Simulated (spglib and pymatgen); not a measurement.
**Hg(IO₃)₂: a form to analyse**

The cell below is in an arbitrary setting: basis, origin, orientation and order of atoms are not standard.

```
CELL_PARAMETERS angstrom
      3.54195     0.91000    -4.47087
     -2.20249     6.32705     9.62652
      9.01105     5.44398     3.40622
ATOMIC_POSITIONS crystal
  Hg 0.43479 0.65362 0.48418
  Hg 0.93359 0.49982 0.98418
  I  0.49699 0.38322 0.50008
  I  0.14579 0.19732 0.96268
  I  0.80779 0.73842 0.00008
  I  0.30859 0.99912 0.46268
  O  0.85589 0.84522 0.80878
  O  0.35159 0.40612 0.16128
  O  0.52869 0.08572 0.23358
  O  0.21409 0.65902 0.30878
  O  0.58909 0.72712 0.65128
  O  0.42389 0.19982 0.81418
  O  0.62449 0.29362 0.31418
  O  0.84209 0.56892 0.73358
  O  0.11089 0.09212 0.15128
  O  0.67009 0.59432 0.29818
  O  0.44229 0.93112 0.79818
  O  0.30839 0.39312 0.66128
```

**Question.** Determine the space group and list the independent atoms.

**Answer.** Monoclinic, point group 2, Pearson symbol mP18; the primitive cell holds 18 atoms. Sites, in one of the equivalent choices of origin:

Space group P2₁ (No. 4); a = 5.7760 Å, b = 5.6362 Å, c = 8.9861 Å, α = γ = 90.00°, β = 103.05°

```json
[
 {"atom": "Hg", "site": "2a", "symmetry": "1", "x": "0.0763", "y": "0.2484", "z": "0.1731"},
 {"atom": "I", "site": "2a", "symmetry": "1", "x": "0.4305", "y": "0.7699", "z": "0.1509"},
 {"atom": "I", "site": "2a", "symmetry": "1", "x": "0.7278", "y": "0.2325", "z": "0.4276"},
 {"atom": "O", "site": "2a", "symmetry": "1", "x": "0.4778", "y": "0.4238", "z": "0.3431"},
 {"atom": "O", "site": "2a", "symmetry": "1", "x": "0.3349", "y": "0.9990", "z": "0.0084"},
 {"atom": "O", "site": "2a", "symmetry": "1", "x": "0.3034", "y": "0.9184", "z": "0.2969"},
 {"atom": "O", "site": "2a", "symmetry": "1", "x": "0.0323", "y": "0.9344", "z": "0.5816"},
 {"atom": "O", "site": "2a", "symmetry": "1", "x": "0.1716", "y": "0.5813", "z": "0.0675"},
 {"atom": "O", "site": "2a", "symmetry": "1", "x": "0.7651", "y": "0.0713", "z": "0.2565"}
]
```

Structure: Materials Project mp-23407, relaxed with DFT. By spglib and pymatgen, symprec 0.01 Å.
